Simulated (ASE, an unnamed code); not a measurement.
## Finding the fault: KPPbS4 (Pnma) (56 atoms)

Program: the unnamed code. The cell: 8 K, 8 P, 8 Pb and 32 S.

Contents of input.yaml:

```yaml
crystal:
  lattice:
    - [17.045, 0.0, 0.0]
    - [0.0, 6.66, 0.0]
    - [0.0, 0.0, 12.946]
  atoms:
    - { symbol: K, position: [0.28953, 0.24909, 0.24912] }
    - { symbol: K, position: [0.20946, 0.75134, 0.49884] }
    - { symbol: K, position: [0.70872, 0.75014, 0.25094] }
    - { symbol: K, position: [0.79077, 0.25101, 0.99939] }
    - { symbol: P, position: [0.09854, 0.25039, 0.10791] }
    - { symbol: P, position: [0.40117, 0.75101, 0.35946] }
    - { symbol: P, position: [0.90028, 0.75001, 0.39149] }
    - { symbol: P, position: [0.59868, 0.24967, 0.13982] }
    - { symbol: Pb, position: [0.0196, 0.24939, 0.35691] }
    - { symbol: Pb, position: [0.48015, 0.75256, 0.10819] }
    - { symbol: Pb, position: [0.97943, 0.7497, 0.14298] }
    - { symbol: Pb, position: [0.52103, 0.24709, 0.39306] }
    - { symbol: S, position: [0.9806, 0.25017, 0.07553] }
    - { symbol: S, position: [0.5194, 0.74959, 0.32721] }
    - { symbol: S, position: [0.01941, 0.74881, 0.42429] }
    - { symbol: S, position: [0.48089, 0.25053, 0.17258] }
    - { symbol: S, position: [0.12491, 0.00543, 0.19656] }
    - { symbol: S, position: [0.3752, 0.00026, 0.44715] }
    [... 32 atom lines left out ...]
    - { symbol: S, position: [0.12399, 0.49578, 0.69667] }
    - { symbol: S, position: [0.37691, 0.50153, 0.94708] }
    - { symbol: S, position: [0.16496, 0.24807, 0.97707] }
    - { symbol: S, position: [0.3355, 0.74769, 0.72777] }
    - { symbol: S, position: [0.83585, 0.75173, 0.5221] }
    - { symbol: S, position: [0.66548, 0.25057, 0.77318] }
kpoints:
  mp_grid: { grid: [1, 2, 1] }
hamiltonian:
  xc: pbe
scf:
  occupations: { method: gaussian, width: 0.025 }
  NELM: 0.3
  max_iter: 60
output:
  forces: true
```

On the command line:

```bash
dft run input.yaml --threads 4 --pin off --max-ram 8192MiB --backend cpu --events-out ev --progress --plain --runs-dir out
```

Output:

```text
Error: YAML parse error: error: line 69 column 3: unknown field `NELM`, expected one of max_iter, algorithm, n_extra_bands, self_checks, convergence, lower_state_search, omitted_lower_state_checks, lower_solution_reach, mixing, occupations, eigensolver, initial_density, exx
  --> <input>:69:3
   |
67 | scf:
68 |   occupations: { method: gaussian, width: 0.025 }
69 |   NELM: 0.3
   |   ^ unknown field `NELM`, expected one of max_iter, algorithm, n_extra_bands, self_checks, convergence, lower_state_search, omitted_lower_state_checks, lower_solution_reach, mixing, occupations, eigensolver, initial_density, exx
70 |   max_iter: 60
71 | output:
   |
```

The job ended after 0.02 s (4 threads of Arm Neoverse V2, shared host; peak memory 0.022 GiB).

Q: Name the fault and the fix.

A keyword of another program: scf.NELM = 0.3.

The fix is to take the foreign keyword out.

The program refused it before any cycle.

[Logs are printed without paths, hosts, clocks, repeated set-up lines and the standing remarks that a program may print on its own settings, such as how far it seeks lower states.]

[Hosts, paths, dates, database ids (printed as entryN), source tags and the programs' standing remarks are cut or masked in the printed files.]
